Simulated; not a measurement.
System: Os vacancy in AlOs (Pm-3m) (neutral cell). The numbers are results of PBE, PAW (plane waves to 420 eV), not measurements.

The input (the listed images of the starting path are left out):

Input for a build of the program from before 0.2:
```yaml
crystal:
  lattice:
    - [9.05702271, 0.0, 0.0]
    - [0.0, 9.05702271, 0.0]
    - [0.0, 0.0, 9.05702271]
  atoms:
    - { symbol: Al, position: [0.00658356, 0.00714658, 0.00753867] }
    - { symbol: Al, position: [0.00651399, 0.00718591, 0.32679461] }
    - { symbol: Al, position: [-0.00254586, -0.00196174, 0.66708228] }
    - { symbol: Al, position: [0.00653612, 0.32630953, 0.00755027] }
    - { symbol: Al, position: [0.0064415, 0.32624458, 0.32675884] }
    - { symbol: Al, position: [-0.00265024, 0.33537917, 0.66703603] }
    - { symbol: Al, position: [-0.00254444, 0.66678772, -0.00151552] }
    - { symbol: Al, position: [-0.00263559, 0.66671442, 0.33577098] }
    - { symbol: Al, position: [0.00373427, 0.66668545, 0.6670588] }
    - { symbol: Al, position: [0.32558023, 0.0071535, 0.00755935] }
    - { symbol: Al, position: [0.32565049, 0.00713745, 0.32673483] }
    - { symbol: Al, position: [0.33475656, -0.00199151, 0.66711554] }
    - { symbol: Al, position: [0.32560395, 0.32625239, 0.00764627] }
    - { symbol: Al, position: [0.32577476, 0.32629842, 0.32666942] }
    - { symbol: Al, position: [0.33485792, 0.33536157, 0.66714608] }
    - { symbol: Al, position: [0.33469249, 0.66673725, -0.00144341] }
    - { symbol: Al, position: [0.33484931, 0.66674621, 0.33570281] }
    - { symbol: Al, position: [0.32856477, 0.66670794, 0.66705623] }
    - { symbol: Al, position: [0.6661989, -0.0019333, -0.00152533] }
    - { symbol: Al, position: [0.66614912, -0.0020148, 0.33580777] }
    - { symbol: Al, position: [0.66611721, 0.00430802, 0.66713744] }
    - { symbol: Al, position: [0.66613322, 0.33536993, -0.0016296] }
    - { symbol: Al, position: [0.66615484, 0.33540535, 0.33583067] }
    - { symbol: Al, position: [0.66613434, 0.32917941, 0.66716678] }
    - { symbol: Al, position: [0.66620185, 0.66681355, 0.00470199] }
    - { symbol: Al, position: [0.66614351, 0.66682175, 0.32949224] }
    - { symbol: Al, position: [0.66606857, 0.6666969, 0.66714597] }
    - { symbol: Os, position: [0.16616695, 0.16669242, 0.50535167] }
    - { symbol: Os, position: [0.16607921, 0.1667105, 0.82897576] }
    - { symbol: Os, position: [0.16607194, 0.50486287, 0.16713818] }
    - { symbol: Os, position: [0.16614479, 0.49715024, 0.4975259] }
    - { symbol: Os, position: [0.16612479, 0.49726547, 0.83647601] }
    - { symbol: Os, position: [0.1661032, 0.82869514, 0.16717834] }
    - { symbol: Os, position: [0.16610521, 0.83605177, 0.49766576] }
    - { symbol: Os, position: [0.1661195, 0.83604797, 0.83646823] }
    - { symbol: Os, position: [0.50424507, 0.16669692, 0.16711384] }
    - { symbol: Os, position: [0.4967352, 0.16671657, 0.49771803] }
    - { symbol: Os, position: [0.49669133, 0.16670469, 0.83657453] }
    - { symbol: Os, position: [0.49681187, 0.49733298, 0.16704063] }
    - { symbol: Os, position: [0.49915881, 0.49978937, 0.50010284] }
    - { symbol: Os, position: [0.49912575, 0.49982249, 0.83414139] }
    - { symbol: Os, position: [0.49672127, 0.83623693, 0.1670824] }
    - { symbol: Os, position: [0.4992008, 0.83364442, 0.50022361] }
    - { symbol: Os, position: [0.49915122, 0.83368322, 0.83410425] }
    - { symbol: Os, position: [0.82799795, 0.16676165, 0.16713133] }
    - { symbol: Os, position: [0.83546, 0.16669994, 0.49773237] }
    - { symbol: Os, position: [0.83555733, 0.16671641, 0.83656477] }
    - { symbol: Os, position: [0.83548633, 0.49731844, 0.16710998] }
    - { symbol: Os, position: [0.83302562, 0.49984102, 0.50020074] }
    - { symbol: Os, position: [0.83309811, 0.49985923, 0.83407342] }
    - { symbol: Os, position: [0.83561583, 0.83625648, 0.16713169] }
    - { symbol: Os, position: [0.8330164, 0.83363314, 0.50027343] }
    - { symbol: Os, position: [0.83305616, 0.83363718, 0.83399535] }
  symmetry: { detect: false }
basis:
  ecutwfc: 420
  ecutrho_ratio: 4
  xc_grid: 2
kpoints:
  mp_grid: { grid: [2, 2, 2], shift: [0.5, 0.5, 0.5] }
hamiltonian:
  xc: pbe
  dispersion: none
  pseudopotentials: { kind: paw }
scf:
  occupations: { method: fermi_dirac, width: 0.1 }
  n_bands: 287
  lower_state_search: "off"
neb:
  images: 5
  f_tol: 0.05
  max_iterations: 50
  parallel_images: "off"
  order_check: false
  initial_path:
    images:
      # ...
  final_atoms:
    - { symbol: Al, position: [0.00652183, 0.00714112, -0.00641801] }
    - { symbol: Al, position: [-0.00255873, -0.00192467, 0.33406018] }
    - { symbol: Al, position: [0.00656927, 0.00712952, 0.67441904] }
    - { symbol: Al, position: [0.00642721, 0.32634969, -0.00648296] }
    - { symbol: Al, position: [-0.00264988, 0.33536183, 0.33398688] }
    - { symbol: Al, position: [0.0064997, 0.32638546, 0.67445837] }
    - { symbol: Al, position: [-0.00266453, 0.66662688, 0.00265163] }
    - { symbol: Al, position: [0.00371998, 0.66664965, 0.33395791] }
    - { symbol: Al, position: [-0.00256015, 0.66667313, 0.66531072] }
    - { symbol: Al, position: [0.32558966, 0.00723712, -0.00647515] }
    - { symbol: Al, position: [0.3346782, -0.00185256, 0.33400971] }
    - { symbol: Al, position: [0.32556594, 0.0071502, 0.67442596] }
    - { symbol: Al, position: [0.32576047, 0.32626027, -0.00642912] }
    - { symbol: Al, position: [0.33483502, 0.33529366, 0.33401867] }
    - { symbol: Al, position: [0.3256362, 0.32632568, 0.67440991] }
    - { symbol: Al, position: [0.33484363, 0.66673693, 0.00263403] }
    - { symbol: Al, position: [0.32855048, 0.66664708, 0.3339804] }
    - { symbol: Al, position: [0.33474227, 0.66670639, 0.66528095] }
    - { symbol: Al, position: [0.66611893, -0.00203875, 0.00264239] }
    - { symbol: Al, position: [0.66618756, 0.00429284, 0.33408601] }
    - { symbol: Al, position: [0.66618461, -0.00193448, 0.66533916] }
    - { symbol: Al, position: [0.66614055, 0.33542152, 0.00267781] }
    - { symbol: Al, position: [0.66612922, 0.32908309, 0.33409421] }
    - { symbol: Al, position: [0.66613483, 0.33539862, 0.66525766] }
    - { symbol: Al, position: [0.66612005, 0.66675763, -0.00354813] }
    - { symbol: Al, position: [0.66605428, 0.66673682, 0.33396936] }
    - { symbol: Al, position: [0.66610292, 0.66672829, 0.67158048] }
    - { symbol: Os, position: [0.16608891, 0.16676919, 0.4959676] }
    - { symbol: Os, position: [0.16605765, 0.16672903, 1.17213533] }
    - { symbol: Os, position: [0.1661305, 0.49711675, 0.1644227] }
    - { symbol: Os, position: [0.16609092, 0.49725661, 0.50332423] }
    - { symbol: Os, position: [0.16615266, 0.50494252, 0.83396488] }
    - { symbol: Os, position: [0.1661105, 0.83606686, 0.16453793] }
    - { symbol: Os, position: [0.16610521, 0.83605908, 0.50332043] }
    - { symbol: Os, position: [0.16606492, 0.82856661, 0.83398296] }
    - { symbol: Os, position: [0.49679758, 0.16663148, 0.16460544] }
    - { symbol: Os, position: [0.49670698, 0.16667325, 0.50350939] }
    - { symbol: Os, position: [0.50423078, 0.16670469, 0.83396938] }
    - { symbol: Os, position: [0.49914452, 0.49969369, 0.16706183] }
    - { symbol: Os, position: [0.49918651, 0.49981446, 0.50091688] }
    - { symbol: Os, position: [0.49672091, 0.49730888, 0.83398903] }
    - { symbol: Os, position: [0.49911146, 0.83373224, 0.16709495] }
    - { symbol: Os, position: [0.49913693, 0.8336951, 0.50095568] }
    - { symbol: Os, position: [0.49667704, 0.83616538, 0.83397715] }
    - { symbol: Os, position: [0.83547204, 0.16670083, 0.1645909] }
    - { symbol: Os, position: [0.83560154, 0.16672254, 0.50352894] }
    - { symbol: Os, position: [0.82798366, 0.16672218, 0.83403411] }
    - { symbol: Os, position: [0.83301133, 0.49979159, 0.16711348] }
    - { symbol: Os, position: [0.83300211, 0.49986428, 0.5009056] }
    - { symbol: Os, position: [0.83544571, 0.49732322, 0.8339724] }
    - { symbol: Os, position: [0.83308382, 0.83366427, 0.16713169] }
    - { symbol: Os, position: [0.83304187, 0.8335862, 0.50090964] }
    - { symbol: Os, position: [0.83554304, 0.83615562, 0.83398887] }
output:
  forces: true
```

Output (shortened: later set-up and iteration lines, positions, band rows cut):

```
WARN dft: RAYON_NUM_THREADS=8 ignored (pool sized by the plan → 8); use --threads N
Pseudopotentials: kind: paw
Pseudopotential: Al, paw, valence charge 3
Pseudopotential: Os, paw, valence charge 16
Functional definition: PBE
NEB image 0
Crystal: 53 atoms, lattice volume = 742.944 Å³
Basis set: ecut = 420 eV, 14531 PW (Γ), exchange–correlation on 128×128×128 points (8 copies of the dense FFT grid, shifted against one another)
Bands: 287, of which v1, the nominal top of the filled ones, is band 249 counted from 1 (248 counted from 0)
Symmetry: 1 space group operations
k-points: 4 of 8 (time reversal used)
Initial density: superposition of atomic densities (neutral atoms: chi_scale 0, normalization atom), corrected by the library's trained network
Initial wavefunctions: pseudopotential atomic-orbital guess
Eigensolver: davidson
Functional: x = pbe(κ = 0.804, μ = 0.2195149727645171), c = pbe(β = 0.06672455060314922)
SCF iter   1: F=—  HF=-310529.380623 eV  |F-HF|=—  |Δ(HF+E_count)|=         —  Δρ=7.50e-3  dr2=2.10e0  ethr=1.77e-3  ⟨swp⟩=6.0  Hψ=4318  notcnv=0  defer=4
all-band conjugate gradients solve this SCF's bands
preconditioner: auto → Kerker (q_TF=auto, 2.551 Å⁻¹)
SCF iter   2: F=—  HF=-310529.296418 eV  |F-HF|=—  |Δ(HF+E_count)|=   8.42e-2  Δρ=3.92e-3  dr2=7.46e-1  ethr=4.23e-4  ⟨swp⟩=1.0  Hψ=1328  notcnv=0  defer=4
SCF iter   3: F=—  HF=-310529.245781 eV  |F-HF|=—  |Δ(HF+E_count)|=   5.06e-2  Δρ=7.40e-4  dr2=2.06e-2  ethr=1.50e-4  ⟨swp⟩=1.0  Hψ=1132  notcnv=0  defer=4
SCF iter   4: F=—  HF=-310529.243349 eV  |F-HF|=—  |Δ(HF+E_count)|=   2.43e-3  Δρ=2.09e-4  dr2=8.58e-4  ethr=4.14e-6  ⟨swp⟩=2.5  Hψ=1652  notcnv=0  defer=4
SCF iter   5: F=—  HF=-310529.243226 eV  |F-HF|=—  |Δ(HF+E_count)|=   1.23e-4  Δρ=8.54e-5  dr2=1.67e-4  ethr=1.73e-7  ⟨swp⟩=2.0  Hψ=1731  notcnv=0  defer=4
SCF iter   6: F=—  HF=-310529.243206 eV  |F-HF|=—  |Δ(HF+E_count)|=   2.08e-5  Δρ=3.09e-5  dr2=1.54e-5  ethr=3.36e-8  ⟨swp⟩=2.0  Hψ=1708  notcnv=0  defer=4
SCF iter   7: F=—  HF=-310529.245322 eV  |F-HF|=—  |Δ(HF+E_count)|=   2.12e-3  Δρ=8.61e-6  dr2=9.94e-7  ethr=3.09e-9  ⟨swp⟩=2.0  Hψ=1736  notcnv=0  defer=6
SCF iter   8: F=-310529.245322 eV  HF=-310529.245322 eV  |F-HF|=1.85e-8  |Δ(HF+E_count)|=   1.68e-7  Δρ=2.07e-6  dr2=4.33e-8  ethr=2.01e-11  ⟨swp⟩=4.0  Hψ=3708  notcnv=0
SCF 1 converged in 8 iterations: F = -310529.245322 eV  dr2 = 4.33e-8
NSCF: frozen V_eff on 4 k-points
the band table was solved once a step of the walk had ended and its energy, with any forces and stress, was formed, with the checks that follow a solve (2770 …
SCF 2 converged in 8 iterations: F = -310529.245322 eV  dr2 = 4.51e-8
NSCF: frozen V_eff on 4 k-points
the band table was solved once a step of the walk had ended and its energy, with any forces and stress, was formed, with the checks that follow a solve (2763 …
NEB end point (image 0): max|allowed force component| = 1.034e-2 eV/Å (the criterion of neb.relax_end_points is 1.000e-2)
NEB end point (image 6): max|allowed force component| = 1.034e-2 eV/Å (the criterion of neb.relax_end_points is 1.000e-2)
SCF 3 converged in 8 iterations: F = -310528.653829 eV  dr2 = 5.76e-8
SCF 4 converged in 8 iterations: F = -310527.017622 eV  dr2 = 7.04e-8
SCF 5 converged in 8 iterations: F = -310526.352977 eV  dr2 = 3.80e-8
SCF 6 converged in 8 iterations: F = -310527.037906 eV  dr2 = 7.68e-8
SCF 7 converged in 8 iterations: F = -310528.667213 eV  dr2 = 5.86e-8
NEB iter   1: max|band force component| = 8.399e-1 eV/Å  barrier→ = 2.8923 eV  barrier← = 2.8923 eV  Δτ_max = 0.0844 Å  (56 SCF iters)
density extrapolation: transplant  |δρ|_rms = 4.018e-2 e/Å³  SAD shift = 8.184e-2 e/Å³
SCF 8 converged in 8 iterations: F = -310528.716627 eV  dr2 = 1.81e-8
density extrapolation: transplant  |δρ|_rms = 4.061e-2 e/Å³  SAD shift = 1.059e-1 e/Å³
SCF 9 converged in 8 iterations: F = -310527.325697 eV  dr2 = 9.40e-8
density extrapolation: transplant  |δρ|_rms = 4.154e-2 e/Å³  SAD shift = 1.175e-1 e/Å³
SCF 10 converged in 8 iterations: F = -310526.768470 eV  dr2 = 4.47e-8
density extrapolation: transplant  |δρ|_rms = 4.059e-2 e/Å³  SAD shift = 1.061e-1 e/Å³
SCF 11 converged in 9 iterations: F = -310527.316190 eV  dr2 = 8.69e-9
density extrapolation: transplant  |δρ|_rms = 4.018e-2 e/Å³  SAD shift = 8.355e-2 e/Å³
SCF 12 converged in 8 iterations: F = -310528.708518 eV  dr2 = 1.73e-8
NEB iter   2: max|band force component| = 2.168e-1 eV/Å  barrier→ = 2.4769 eV  barrier← = 2.4769 eV  CI = image 3  Δτ_max = 0.0301 Å  (41 SCF iters)
density extrapolation: transplant  |δρ|_rms = 4.009e-2 e/Å³  SAD shift = 2.251e-2 e/Å³
SCF 13 converged in 7 iterations: F = -310528.747494 eV  dr2 = 1.59e-8
density extrapolation: transplant  |δρ|_rms = 4.058e-2 e/Å³  SAD shift = 3.394e-2 e/Å³
SCF 14 converged in 7 iterations: F = -310527.381408 eV  dr2 = 1.07e-8
density extrapolation: transplant  |δρ|_rms = 4.126e-2 e/Å³  SAD shift = 3.980e-2 e/Å³
SCF 15 converged in 7 iterations: F = -310526.826498 eV  dr2 = 2.80e-8
density extrapolation: transplant  |δρ|_rms = 4.058e-2 e/Å³  SAD shift = 3.449e-2 e/Å³
SCF 16 converged in 7 iterations: F = -310527.378316 eV  dr2 = 1.05e-8
density extrapolation: transplant  |δρ|_rms = 4.009e-2 e/Å³  SAD shift = 2.340e-2 e/Å³
SCF 17 converged in 7 iterations: F = -310528.744084 eV  dr2 = 1.80e-8
NEB iter   3: max|band force component| = 1.202e-1 eV/Å  barrier→ = 2.4188 eV  barrier← = 2.4188 eV  CI = image 3  Δτ_max = 0.0169 Å  (35 SCF iters)
density extrapolation: transplant  |δρ|_rms = 4.002e-2 e/Å³  SAD shift = 4.612e-3 e/Å³
SCF 18 converged in 6 iterations: F = -310528.751678 eV  dr2 = 2.33e-8
density extrapolation: transplant  |δρ|_rms = 4.046e-2 e/Å³  SAD shift = 5.660e-3 e/Å³
SCF 19 converged in 6 iterations: F = -310527.392391 eV  dr2 = 8.48e-8
density extrapolation: transplant  |δρ|_rms = 4.120e-2 e/Å³  SAD shift = 6.659e-3 e/Å³
SCF 20 converged in 7 iterations: F = -310526.834934 eV  dr2 = 2.05e-8
density extrapolation: transplant  |δρ|_rms = 4.047e-2 e/Å³  SAD shift = 6.023e-3 e/Å³
SCF 21 converged in 6 iterations: F = -310527.391794 eV  dr2 = 8.45e-8
density extrapolation: transplant  |δρ|_rms = 4.002e-2 e/Å³  SAD shift = 5.071e-3 e/Å³
SCF 22 converged in 6 iterations: F = -310528.749711 eV  dr2 = 2.48e-8
NSCF: frozen V_eff on 4 k-points
the band table was solved once a step of the walk had ended and its energy, with any forces and stress, was formed, with the checks that follow a solve (2334 …
NSCF: frozen V_eff on 4 k-points
the band table was solved once a step of the walk had ended and its energy, with any forces and stress, was formed, with the checks that follow a solve (2318 …
NSCF: frozen V_eff on 4 k-points
the band table was solved once a step of the walk had ended and its energy, with any forces and stress, was formed, with the checks that follow a solve (2340 …
NSCF: frozen V_eff on 4 k-points
the band table was solved once a step of the walk had ended and its energy, with any forces and stress, was formed, with the checks that follow a solve (2333 …
NSCF: frozen V_eff on 4 k-points
the band table was solved once a step of the walk had ended and its energy, with any forces and stress, was formed, with the checks that follow a solve (3470 …
NEB iter   4: max|band force component| = 2.395e-2 eV/Å  barrier→ = 2.4104 eV  barrier← = 2.4104 eV  CI = image 3  Δτ_max = 0.0000 Å  (31 SCF iters)
SCF converged after 7 iterations
Free energy (F): -310526.834934 eV
Harris-Foulkes:  -310526.834934 eV  (|F-HF|=1.78e-8)
Internal energy: -310525.606667 eV  (E = F + TS)
E sigma→0 (E₀):  -310526.220800 eV
Entropy (-TS):   -1.228267 eV (-23.175 meV/atom)
Fermi energy:    16.841752 eV
--- Per-component energies (eV) ---
  E_band       = -4063.539855
  E_kinetic    = 15392.367410
  E_local      = -35386.071099  (includes V_loc(G=0)·N_el)
  E_nonlocal   = 218.403572
  E_hartree    = 14753.127051
  E_xc         = -8052.090209
  E_vxc        = -8224.927743  (∫ρ·V_xc dr)
  E_paw        = -246941.804313  (= ΣΔE_a)
  E_vpaw       = -5569.568555  (= ΣTr[D̂ρ^β])
  E_aug_tail   = -0.001762  (compensation charges beyond the density's cutoff)
  E_ewald      = -50509.537316
  E_smearing   = -1.228267  (= −TS)
  E_closure    = -0.000000  (closes the sum)
  Σ components = -310526.834934   (vs F -310526.834934, Δ=0.00e0)
  [band-id]    e_kinetic+e_local+e_nonlocal+2·e_hartree+e_vxc+e_vpaw+e_augmentation_tail = -4063.544074   (vs E_band -4063.539855, Δ=-4.22e-3)
--- Forces (eV/Å), atoms counted from 1 ---
  atom   1  Al     0.00523707     0.00470116    -0.00076084
  atom   2  Al    -0.00040832    -0.00062698    -0.01126104
  atom   3  Al     0.00017540    -0.00110382     0.01123797
  atom   4  Al     0.00433076    -0.00268856    -0.00016729
  atom   5  Al    -0.00275011     0.00430275    -0.00887449
  atom   6  Al    -0.00318164     0.00486408     0.00690709
  atom   7  Al    -0.00705671    -0.00084700    -0.00026596
  atom   8  Al    -0.00870787    -0.00150643    -0.00584033
  atom   9  Al    -0.00904696    -0.00126966     0.00537789
  atom  10  Al    -0.00338184     0.00441368    -0.00087686
  atom  11  Al     0.00234413    -0.00367530    -0.00816893
  atom  12  Al     0.00514900    -0.00483577     0.00798579
  atom  13  Al    -0.00537345    -0.00458076     0.00007472
  atom  14  Al     0.00300652     0.00329317    -0.00890448
  atom  15  Al     0.00183836     0.00161745     0.00886992
  atom  16  Al     0.00780097    -0.00025503     0.00007300
  atom  17  Al     0.01105710    -0.00039730    -0.00287753
  atom  18  Al     0.00986645     0.00116187     0.00338312
  atom  19  Al    -0.00062032    -0.00652759     0.00004243
  atom  20  Al    -0.00206270    -0.00854437    -0.00394954
  atom  21  Al    -0.00199012    -0.00916200     0.00521366
  atom  22  Al    -0.00080750     0.00774362     0.00048099
  atom  23  Al     0.00084703     0.01027164    -0.00371027
  atom  24  Al     0.00113470     0.00878713     0.00317992
  atom  25  Al    -0.00018434    -0.00005342     0.00063757
  atom  26  Al    -0.00114189    -0.00226595    -0.02380482
  atom  27  Al     0.00050689     0.00115261     0.02393996
  atom  28  Os    -0.00177221    -0.00043208     0.00095790
  atom  29  Os    -0.00119557    -0.00123966     0.00021728
  atom  30  Os    -0.00042060    -0.00139508    -0.00237463
  atom  31  Os    -0.00156575    -0.00710248    -0.00079136
  atom  32  Os    -0.00022312    -0.00111421     0.00246147
  atom  33  Os    -0.00198021     0.00112151    -0.00178345
  atom  34  Os     0.00035075     0.00530770     0.00041144
  atom  35  Os    -0.00122281     0.00042124     0.00281034
  atom  36  Os     0.00059424    -0.00006932    -0.00295104
  atom  37  Os    -0.00657407    -0.00093187    -0.00010558
  atom  38  Os     0.00012391    -0.00167289     0.00346196
  atom  39  Os     0.00414348     0.00483111     0.00790974
  atom  40  Os    -0.00201596    -0.00071480    -0.00010491
  atom  41  Os     0.00287278     0.00428292    -0.00947465
  atom  42  Os     0.00274338    -0.00420869     0.00762140
  atom  43  Os    -0.00282101     0.00043107    -0.00035751
  atom  44  Os     0.00295697    -0.00223868    -0.00734932
  atom  45  Os     0.00172441     0.00164892    -0.00178869
  atom  46  Os     0.00458847     0.00115835     0.00047663
  atom  47  Os     0.00136472     0.00016062     0.00402404
  atom  48  Os    -0.00364528     0.00169124     0.00692694
  atom  49  Os     0.00116735    -0.00173861    -0.00068152
  atom  50  Os    -0.00134560     0.00290349    -0.00758075
  atom  51  Os    -0.00305599    -0.00348523     0.00902469
  atom  52  Os     0.00169417     0.00179611     0.00086201
  atom  53  Os    -0.00306233    -0.00337205    -0.00976273
  max |Σ_I F_I| component: 7.88e-6 eV/Å
--- Band table (eV) ---
  band table: 287 of 287 bands, residual norms ≤ 1.0e-3 eV
--- NEB band (7 images, 4 band iterations, 163 SCF iterations) ---
  forward barrier  = 2.410388 eV
  backward barrier = 2.410388 eV
  lagrangian_above_aufbau_ev (what the smearing adds, to first order; not taken off the barriers): saddle image -0.680882 eV, end points -0.834031 and -0.834031 eV
  climbing image's point = of an order that was not read
  energies are F+E_penalty+E_count in eV, relative to image 0
  image     s (Å)  Δ vs image 0  max|band force component| (eV/Å)
      0    0.0000      0.000000                                 —
      1    0.6990      0.493644                          1.012e-2
      2    1.3979      1.852931                          2.178e-2
  *   3    2.0968      2.410388                          2.395e-2
      4    2.7947      1.853528                          2.296e-2
      5    3.4928      0.495611                          9.149e-3
      6    4.1909     -0.000000                                 —
  climbing-image geometry (image 3):
  cell:  # Å, volume = 742.9445 Å³
    - [9.05702271, 0.0, 0.0]
    - [0.0, 9.05702271, 0.0]
    - [0.0, 0.0, 9.05702271]
```
